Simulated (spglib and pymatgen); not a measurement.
## CeSiI structure problem

```yaml
crystal:
  lattice:
    - [4.19767, 0.00000, 0.00000]
    - [-2.09884, 3.63529, 0.00000]
    - [0.00000, 0.00000, 12.16840]
  atoms:
    - { symbol: Ce, position: [0.00000, 0.00000, 0.83524] }
    - { symbol: Ce, position: [0.00000, 0.00000, 0.16476] }
    - { symbol: Si, position: [0.33333, 0.66667, 0.99491] }
    - { symbol: Si, position: [0.66667, 0.33333, 0.00509] }
    - { symbol: I, position: [0.33333, 0.66667, 0.34240] }
    - { symbol: I, position: [0.66667, 0.33333, 0.65760] }
```

Convert this structure to an XYZ file.


```xyz
6
Lattice="4.1977 0.0000 0.0000 -2.0988 3.6353 0.0000 0.0000 0.0000 12.1684" Properties=species:S:1:pos:R:3 pbc="T T T"
Ce     0.0000     0.0000    10.1635
Ce     0.0000     0.0000     2.0049
Si     0.0000     2.4235    12.1065
Si     2.0988     1.2118     0.0619
I      0.0000     2.4235     4.1665
I      2.0988     1.2118     8.0019
```

Coordinates from mp-29535 of the Materials Project (computed, not measured). (spglib and pymatgen; tolerance 0.01 Å.)
